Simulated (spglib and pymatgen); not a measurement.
```
CELL_PARAMETERS angstrom
      4.95459     0.00000     0.00000
      2.42364     4.37432     0.00000
      2.18397     1.38520     9.70444
ATOMIC_POSITIONS crystal
  Ag 0.00000 0.00000 0.00000
  Ag 0.50000 0.50000 0.50000
  Pd 0.70301 0.78203 0.74986
  Pd 0.29699 0.21797 0.25014
  F  0.65605 0.44460 0.86332
  F  0.34395 0.55540 0.13668
  F  0.99147 0.72722 0.86763
  F  0.00853 0.27278 0.13237
  F  0.42168 0.82814 0.63117
  F  0.57832 0.17186 0.36883
  F  0.76417 0.12476 0.63557
  F  0.23583 0.87524 0.36443
  F  0.36206 0.06307 0.86734
  F  0.63794 0.93693 0.13266
  F  0.03795 0.51424 0.63429
  F  0.96205 0.48576 0.36571
```

### Question
Convert this structure to an XYZ file.

### Answer

```xyz
16
Lattice="4.9546 0.0000 0.0000 2.4236 4.3743 0.0000 2.1840 1.3852 9.7044" Properties=species:S:1:pos:R:3 pbc="T T T"
Ag     0.0000     0.0000     0.0000
Ag     4.7811     2.8798     4.8522
Pd     7.0162     4.4596     7.2770
Pd     2.5460     1.3000     2.4275
F      6.2135     3.1407     8.3780
F      3.3487     2.6188     1.3264
F      8.5697     4.3829     8.4199
F      0.9925     1.3766     1.2846
F      5.4748     4.4968     6.1252
F      4.0874     1.2627     3.5793
F      5.4766     1.4261     6.1679
F      4.0856     4.3334     3.5366
F      3.8410     1.4773     8.4170
F      5.7212     4.2822     1.2874
F      2.8196     3.1281     6.1554
F      6.7426     2.6315     3.5490
```

Coordinates from mp-31215 of the Materials Project (computed, not measured). (spglib and pymatgen; tolerance 0.01 Å.)
